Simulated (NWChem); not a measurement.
System: C₄H₄ClF; SMILES C=C/C=C(\F)Cl

```xyz
10

C      0.4813    -3.1083     0.0000
C     -0.1860    -1.9306     0.0000
C      0.4590    -0.6310     0.0000
C     -0.2184     0.5416     0.0000
F     -1.5522     0.6036     0.0000
Cl     0.5195     2.1023     0.0000
H      1.5829    -3.1447     0.0000
H     -0.0551    -4.0684     0.0000
H     -1.2889    -1.9327     0.0000
H      1.5574    -0.5735     0.0000
```
Atoms are numbered in this order, from 1.

Computed with NWChem. Pople sets run with spherical d functions. Geometry: optimised at PBE-D3(BJ)/def2-SVP. GIAO values for the isolated, static molecule; σ is the absolute isotropic shielding.

For level PBE0/6-31G*:

| Property | Value |
|---|---|
| σ C1 (ppm) | 78.6 |
| σ C2 (ppm) | 69.3 |
| σ C3 (ppm) | 85.6 |
| σ Cl6 (ppm) | 708.3 |
| σ H8 (ppm) | 26.65 |
| σ H9 (ppm) | 25.28 |
| σ H10 (ppm) | 26.57 |

Task: How do the values read with level PBE0/6-311G** instead?

Result: 
| Quantity | Result |
|---|---|
| σ C1 (ppm) | 64.3 |
| σ C2 (ppm) | 51.9 |
| σ C3 (ppm) | 70.7 |
| σ Cl6 (ppm) | 692.7 |
| σ H8 (ppm) | 26.13 |
| σ H9 (ppm) | 24.72 |
| σ H10 (ppm) | 25.98 |
